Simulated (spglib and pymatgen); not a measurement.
**Lu2MnSe4 in Fd-3m**

Space group Fd-3m, origin choice 1 (No. 227); a = b = c = 11.384 Å, α = β = γ = 90.00°

| atom | site | symmetry | x | y | z |
|---|---|---|---|---|---|
| Lu | 16d | .-3m | 0.6250 | 0.6250 | 0.6250 |
| Mn | 8a | -43m | 0.0000 | 0.0000 | 0.0000 |
| Se | 32e | .3m | 0.3799 | 0.3799 | 0.3799 |

Q: Do the factor-group analysis of the Γ-point phonons.

A: Point group m-3m, 14 atoms in the primitive cell, 42 modes. Γ = A1g + Eg + T1g + 3T2g + 2A2u + 2Eu + 5T1u + 2T2u. Acoustic: T1u. IR active: 4T1u. Raman active: A1g + Eg + 3T2g. Silent: T1g + 2A2u + 2Eu + 2T2u. (Labels as in phonopy's character tables, standard setting.)

Structure: Materials Project mp-1103893, relaxed with DFT. (spglib and pymatgen; tolerance 0.01 Å.)
